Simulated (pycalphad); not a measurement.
All values are pycalphad results on the COST 507 light-alloy database (1999) (1 atm), not direct measurements. The data set is of 1999 and partly superseded. Phase fractions are per mole of atoms.

Give the equilibrium state of Al-1.84Ta (at.%) at 377 °C.


```
T = 650.00 K, P = 101325 Pa, N = 1 mol of atoms
G = -24659 J/mol, H = 6967 J/mol, S = 48.66 J/(mol K)  (SER reference)
chemical potentials (J/mol): Al -22376, Ta -146444
phase             fraction      x(Al)      x(Ta)
FCC_A1              0.9266     0.9999   6.48e-05
AL3M_D022           0.0734     0.7500     0.2500
```

Give the equilibrium state of Al-1.84Ta (at.%) at 1257 °C.

LIQUID, fraction 0.996, with 1.7 Ta at.%; AL3M_D022, fraction 0.004, with 25.0 Ta at.%.

Database names, with the compositions (at.%) that they take in these runs: AL3M_D022: Al 75 Ta 25. FCC_A1 is fcc.
